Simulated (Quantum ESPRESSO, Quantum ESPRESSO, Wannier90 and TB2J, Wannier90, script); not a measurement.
# BeCo: a test of exchange couplings that could not be completed

Aim: exchange couplings of BeCo from a Wannier model, and a test of them on the energies of other orders.

Calculated with Quantum ESPRESSO, Wannier90 and TB2J; PBE, plane waves, collinear spins.

**1. The starting structure**

Symmetry: Pm-3m, No. 221, cubic system. The conventional cell has a = 2.606 Å, b = 2.606 Å, c = 2.606 Å, α = 90.00°, β = 90.00°, γ = 90.00°. Nearest to Be lie 8 Co at 2.26 Å. Nearest to Co lie 8 Be at 2.26 Å. Farther neighbours are not listed.

The cell is taken from the Crystallography Open Database. 

**2. Self-consistent run**

Isotropic couplings come from the two spin channels of a collinear state, so this run has no spin–orbit coupling. It also sets the energy scale for the windows.

Starting order: parallel moments.

File scf.in:

```
&control
  calculation = 'scf', prefix = 'w', outdir = './tmp', pseudo_dir = './pseudo'
/
&system
  ibrav = 0, nat = 2, ntyp = 2
  ecutwfc = 82
  occupations = 'smearing', smearing = 'fd', degauss = 0.003675
  nbnd = 21
  nspin = 2
  starting_magnetization(2) = 0.176
/
&electrons
  conv_thr = 1e-09, mixing_beta = 0.4, mixing_mode = 'plain', electron_maxstep = 100
/
CELL_PARAMETERS angstrom
 2.60600000 0.00000000 0.00000000
 0.00000000 2.60600000 0.00000000
 0.00000000 0.00000000 2.60600000
ATOMIC_SPECIES
 Be 1.0 Be.upf
 Co 1.0 Co.upf
ATOMIC_POSITIONS crystal
 Be 0.00000000 0.00000000 0.00000000
 Co 0.50000000 0.50000000 0.50000000
K_POINTS automatic
 8 8 8 0 0 0
```

The run is started by

```sh
OMP_NUM_THREADS=1 mpirun -n 4 pw.x -nk 4 -in scf.in > scf.out
```

The program printed:

```text
[excerpt: banner, timings and solver notes left out]
Program PWSCF v.7.5 starts
     bravais-lattice index     =            0
     lattice parameter (alat)  =       4.9246  a.u.
     unit-cell volume          =     119.4318 (a.u.)^3
     number of atoms/cell      =            2
     number of atomic types    =            2
     number of electrons       =        21.00
     number of Kohn-Sham states=           21
     kinetic-energy cutoff     =      82.0000  Ry
     charge density cutoff     =     328.0000  Ry
     scf convergence threshold =      1.0E-09
     mixing beta               =       0.4000
     number of iterations used =            8  plain     mixing
     Exchange-correlation= PBE
                           (   1   4   3   4   0   0   0)
     celldm(1)=   4.924626  celldm(2)=   0.000000  celldm(3)=   0.000000
     celldm(4)=   0.000000  celldm(5)=   0.000000  celldm(6)=   0.000000
     crystal axes: (cart. coord. in units of alat)
               a(1) = (   1.000000   0.000000   0.000000 )
               a(2) = (   0.000000   1.000000   0.000000 )
               a(3) = (   0.000000   0.000000   1.000000 )
     reciprocal axes: (cart. coord. in units 2 pi/alat)
               b(1) = (  1.000000  0.000000  0.000000 )
               b(2) = (  0.000000  1.000000  0.000000 )
               b(3) = (  0.000000  0.000000  1.000000 )
     PseudoPot. # 1 for Be read from file:
     ./pseudo/Be.upf
     Pseudo is Norm-conserving, Zval =  4.0
     Generated using ONCVPSP code by D. R. Hamann
     PseudoPot. # 2 for Co read from file:
     ./pseudo/Co.upf
     Pseudo is Norm-conserving + core correction, Zval = 17.0
     Generated using ONCVPSP code by D. R. Hamann
     atomic species   valence    mass     pseudopotential
     Be                4.00     1.00000     Be( 1.00)
     Co               17.00     1.00000     Co( 1.00)
     Starting magnetic structure
     atomic species   magnetization
     Be              0.000
     Co              0.176
     48 Sym. Ops., with inversion, found
   Cartesian axes
     site n.     atom                  positions (alat units)
         1        Be     tau(   1) = (   0.0000000   0.0000000   0.0000000  )
         2        Co     tau(   2) = (   0.5000000   0.5000000   0.5000000  )
     number of k points=    35  Fermi-Dirac smearing, width (Ry)=  0.0037
[... cut ...]
          k = 0.2500-0.5000-0.5000 (  1496 PWs)   bands (ev):
   -83.7167 -79.2090 -42.5351 -42.5351 -42.4752  11.1664  12.0410  12.0410
    14.2527  15.9427  17.3746  17.3746  21.5689  22.2205  25.4236  28.3857
    28.3857  34.9524  45.2679  47.9342  47.9342
          k = 0.3750 0.3750 0.3750 (  1493 PWs)   bands (ev):
   -83.7166 -79.2084 -42.5177 -42.5161 -42.5161  11.0078  11.8626  11.8626
    15.1962  15.1962  16.6054  20.4213  20.4213  24.0069  25.7357  25.7357
    26.5815  34.4505  47.1262  47.1262  50.2383
          k = 0.3750 0.3750-0.5000 (  1500 PWs)   bands (ev):
   -83.7165 -79.2070 -42.5326 -42.5154 -42.5146  11.2225  11.6297  11.7033
    15.2314  15.5558  18.3034  18.5813  22.5853  23.0875  24.0970  25.1150
    26.6188  33.1596  47.8972  49.4896  50.8506
          k = 0.3750-0.5000-0.5000 (  1496 PWs)   bands (ev):
   -83.7163 -79.2055 -42.5306 -42.5306 -42.5132  11.2862  11.5164  11.5164
    15.4043  15.9598  19.4819  19.4819  21.6398  22.2958  24.2654  24.9985
    24.9985  31.8444  49.4982  51.3346  51.3346
          k =-0.5000-0.5000-0.5000 (  1472 PWs)   bands (ev):
   -83.7161 -79.2039 -42.5283 -42.5283 -42.5283  11.3376  11.3376  11.3376
    15.9677  15.9677  21.6724  21.6724  21.6724  22.3758  22.3758  22.3758
    23.7816  30.6099  52.0882  52.0882  52.0882
     the Fermi energy is    15.0833 ev
!    total energy              =    -334.02306408 Ry
     estimated scf accuracy    <          2.3E-10 Ry
     smearing contrib. (-TS)   =      -0.00121704 Ry
     internal energy E=F+TS    =    -334.02184704 Ry
     The total energy is F=E-TS. E is the sum of the following terms:
     one-electron contribution =    -166.11167155 Ry
     hartree contribution      =      90.96395364 Ry
     xc contribution           =     -61.00347508 Ry
     ewald contribution        =    -197.87065406 Ry
     total magnetization       =     0.42 Bohr mag/cell
     absolute magnetization    =     0.52 Bohr mag/cell
     convergence has been achieved in  13 iterations
     XML data file, charge density, pseudopotentials, collected wavefunctions
     Called by init_run:
     Called by electrons:
     Called by c_bands:
     Called by *egterg:
     Called by h_psi:
                                        0.00s GPU  (     745 calls)
     General routines
     Parallel routines
=------------------------------------------------------------------------------=
   JOB DONE.
=------------------------------------------------------------------------------=
=------------------------------------------------------------------------------=
   JOB DONE.
=------------------------------------------------------------------------------=
```

Run time: 9.5 s. Hardware: 4 MPI ranks of Arm Neoverse V1, shared host.

Numbers from this step:

| Item | Value |
| --- | --- |
| Fermi energy | 15.08 eV |
| magnetization | 0.42 μB |
| absolute magnetization | 0.52 μB |

Spin moment in the sphere by atom:

```tsv
atom	spin moment in the sphere (μB)
Be1	-0.028
Co2	0.467
```

The largest moment ends at 0.47 μB, far under the largest typed one.

**3. Non-self-consistent run**

This interface needs every point of a uniform mesh, without symmetry, and many empty states for the outer window.

File nscf.in:

```
&control
  calculation = 'nscf', prefix = 'w', outdir = './tmp', pseudo_dir = './pseudo', verbosity = 'low'
/
&system
  ibrav = 0, nat = 2, ntyp = 2
  ecutwfc = 82
  occupations = 'smearing', smearing = 'fd', degauss = 0.003675
  nbnd = 33
  nspin = 2
  starting_magnetization(2) = 0.176
  nosym = .true., noinv = .true.
/
&electrons
  conv_thr = 1e-09, mixing_beta = 0.4, mixing_mode = 'plain', electron_maxstep = 100, diago_full_acc = .true.
/
CELL_PARAMETERS angstrom
 2.60600000 0.00000000 0.00000000
 0.00000000 2.60600000 0.00000000
 0.00000000 0.00000000 2.60600000
ATOMIC_SPECIES
 Be 1.0 Be.upf
 Co 1.0 Co.upf
ATOMIC_POSITIONS crystal
 Be 0.00000000 0.00000000 0.00000000
 Co 0.50000000 0.50000000 0.50000000
K_POINTS crystal
125
 0.0000000000 0.0000000000 0.0000000000 0.00800000
 0.0000000000 0.0000000000 0.2000000000 0.00800000
 0.0000000000 0.0000000000 0.4000000000 0.00800000
 ... (the rest of the uniform mesh)
```

The run is started by

```sh
OMP_NUM_THREADS=1 mpirun -n 4 pw.x -nk 4 -in nscf.in > nscf.out
```

The program printed:

```text
[excerpt: banner, timings and solver notes left out]
[banner, memory and clock lines left out]
     bravais-lattice index     =            0
     lattice parameter (alat)  =       4.9246  a.u.
     unit-cell volume          =     119.4318 (a.u.)^3
     number of atoms/cell      =            2
     number of atomic types    =            2
     number of electrons       =        21.00
     number of Kohn-Sham states=           33
     kinetic-energy cutoff     =      82.0000  Ry
     charge density cutoff     =     328.0000  Ry
[...]
new r_m :   0.3572 (alat units)  1.7593 (a.u.) for type    2
     The potential is recalculated from file :
     ./tmp/w.save/charge-density
     Starting wfcs are   12 randomized atomic wfcs +   21 random wfcs
     Band Structure Calculation
     End of band structure calculation
     Number of k-points >= 100: set verbosity='high' to print the bands.
     the Fermi energy is    15.1101 ev
     (compare with:    15.0833 eV, computed in scf)
     XML data file, pseudopotentials, collected wavefunctions
                                        0.00s GPU  (    1610 calls)
                                        0.00s GPU  (    1610 calls)
```

It took 26 s on 4 MPI ranks.

**4. The interface to Wannier90, spin up**

Overlaps and projections are written for Wannier90; the same call with spin_component = 'down' serves the other channel.

File pw2wan.in:

```
&inputpp
  outdir = './tmp', prefix = 'w', seedname = 'w_up'
  write_mmn = .true., write_amn = .true., spin_component = 'up'
/
```

The run is started by

```sh
OMP_NUM_THREADS=1 mpirun -n 4 pw2wannier90.x -in pw2wan.in > pw2wannier90_up.out
```

The program printed:

```text
[excerpt: banner, timings and solver notes left out]
[banner, memory and clock lines left out]
     Reading nscf_save data
     ./tmp/w.save/
     IMPORTANT: XC functional enforced from input :
     Exchange-correlation= PBE
                           (   1   4   3   4   0   0   0)
     Any further DFT definition will be discarded
     Please, verify this is what you really want
     Reading collected, re-writing distributed wavefunctions
      Spin CASE ( up )
  Wannier mode is: standalone
  -----------------
  *** Reading nnkp
  -----------------
[...]
[... cut ...]
    0.500000    0.500000    0.500000  2  4  1    1.000000
    0.500000    0.500000    0.500000  2  5  1    1.000000
  Reading data about k-point neighbours
  All neighbours are found
  Opening pp-files
  *** Compute  A projections
  Number of local k points =      250
  AMN calculated
  ---------------
  *** Compute  M
  ---------------
  Number of local k points =      250
  MMN calculated
  *** Orbital terms are not computed
  *** SHC terms are not computed
  ----------------
  *** Write bands
  ----------------
  *** Plot info is not printed
  *** Parity info is not printed
  ------------
  *** Stop pp
  ------------
     Internal routines:
     Internal routines:
```

Wall time 9.1 s (4 MPI ranks); 36 s of CPU time.

**5. Wannier90, spin up**

Wannier90 first disentangles the subspace, then fixes the gauge.

File w_up.win:

```
num_wann = 13
num_bands = 28
exclude_bands = 1-5
dis_win_max = 67.31
dis_froz_max = 18.08
dis_num_iter = 200
dis_conv_tol = 1e-7
dis_mix_ratio = 0.8
num_iter = 100
conv_tol = 1e-6
conv_window = 4
num_print_cycles = 50
guiding_centres = true
write_hr = true
write_xyz = true
begin projections
f=0.000000,0.000000,0.000000:s;p
f=0.500000,0.500000,0.500000:s;p;d
end projections
begin unit_cell_cart
ang
 2.60600000 0.00000000 0.00000000
 0.00000000 2.60600000 0.00000000
 0.00000000 0.00000000 2.60600000
end unit_cell_cart
begin atoms_frac
Be 0.00000000 0.00000000 0.00000000
Co 0.50000000 0.50000000 0.50000000
end atoms_frac
mp_grid = 5 5 5
begin kpoints
 0.0000000000 0.0000000000 0.0000000000
 0.0000000000 0.0000000000 0.2000000000
 0.0000000000 0.0000000000 0.4000000000
 ... (the rest of the uniform mesh)
end kpoints
```

The run is started by

```sh
OMP_NUM_THREADS=1 mpirun -n 4 wannier90.x w_up > wannier90_up.out
```

The program printed:

```text
[excerpt: banners, tables of k-points and intermediate centres left out]
                                    SYSTEM
                                    ------
                              Lattice Vectors (Ang)
                    a_1     2.606000   0.000000   0.000000
                    a_2     0.000000   2.606000   0.000000
                    a_3     0.000000   0.000000   2.606000
                   Unit Cell Volume:      17.69796  (Ang^3)
                        Reciprocal-Space Vectors (Ang^-1)
                    b_1     2.411046   0.000000   0.000000
[...]
 All done: wannier90 exiting
```

Read from the output:

| Property | Result |
| --- | --- |
| gauge-invariant spread | 6.681 Å² |
| diagonal spread | 0.001835 Å² |
| off-diagonal spread | 2.716 Å² |
| total spread | 9.398 Å² |

Interpolated by postw90 (geninterp) along a path through the zone, the model misses the run's bands near the Fermi energy by 30 meV r.m.s. (112 meV at most).

**6. Wannier90, spin down**

w_dn.win is the same file as w_up.win; the overlaps are those of the other spin channel.

The run is started by

```sh
OMP_NUM_THREADS=1 mpirun -n 4 wannier90.x w_dn > wannier90_dn.out
```

The program printed:

```text
[excerpt: banners, tables of k-points and intermediate centres left out]
                                    SYSTEM
                                    ------
                              Lattice Vectors (Ang)
                    a_1     2.606000   0.000000   0.000000
                    a_2     0.000000   2.606000   0.000000
                    a_3     0.000000   0.000000   2.606000
                   Unit Cell Volume:      17.69796  (Ang^3)
                        Reciprocal-Space Vectors (Ang^-1)
                    b_1     2.411046   0.000000   0.000000
[...]
 All done: wannier90 exiting
```

This step gave:

```
gauge-invariant spread : 6.717 Å²
diagonal spread        : 0.002044 Å²
off-diagonal spread    : 2.786 Å²
total spread           : 9.505 Å²
```

Interpolated by postw90 (geninterp) along a path through the zone, the model misses the run's bands near the Fermi energy by 23 meV r.m.s. (115 meV at most).

(Continued in part 2 of 2.)

[Logs and program files are shortened in this print: banners, set-up blocks, solver, clock and traceback lines can be left out without a mark of their own.]

[Logs are printed without paths, hosts, clocks, repeated set-up lines and the standing remarks that a program may print on its own settings, such as how far it seeks lower states.]

[Hosts, paths, dates, database ids (printed as entryN), source tags and the programs' standing remarks are cut or masked in the printed files.]

[Where a cell is said to come from a database of computed structures, the database is the Materials Project.]

[Lattice constants of own cells that a recipe calls measured were typed without a cited source.]
